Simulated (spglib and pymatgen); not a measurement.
## Cr2Te3 in P-31c

Space group P-31c (No. 163); a = b = 6.896 Å, c = 12.502 Å, α = β = 90.00°, γ = 120.00°

| atom | site | symmetry | x | y | z |
|---|---|---|---|---|---|
| Cr | 2c | 3.2 | 0.3333 | 0.6667 | 0.2500 |
| Cr | 2b | -3.. | 0.0000 | 0.0000 | 0.0000 |
| Cr | 4f | 3.. | 0.6667 | 0.3333 | 0.0085 |
| Te | 12i | 1 | 0.0078 | 0.3366 | 0.3789 |

Task: Generate every atomic position in the conventional cell.

Result: 20 atoms, in fractional coordinates:

```tsv
atom	x	y	z
Cr	0.3333	0.6667	0.2500
Cr	0.6667	0.3333	0.7500
Cr	0.0000	0.0000	0.0000
Cr	0.0000	0.0000	0.5000
Cr	0.3333	0.6667	0.5085
Cr	0.3333	0.6667	0.9915
Cr	0.6667	0.3333	0.0085
Cr	0.6667	0.3333	0.4915
Te	0.0078	0.3366	0.3789
Te	0.0078	0.6712	0.1211
Te	0.3288	0.3366	0.1211
Te	0.3288	0.9922	0.3789
Te	0.3366	0.0078	0.8789
Te	0.3366	0.3288	0.6211
Te	0.6634	0.6712	0.3789
Te	0.6634	0.9922	0.1211
Te	0.6712	0.0078	0.6211
Te	0.6712	0.6634	0.8789
Te	0.9922	0.3288	0.8789
Te	0.9922	0.6634	0.6211
```

Coordinates from mp-2750 of the Materials Project (computed, not measured). (spglib and pymatgen; tolerance 0.01 Å.)
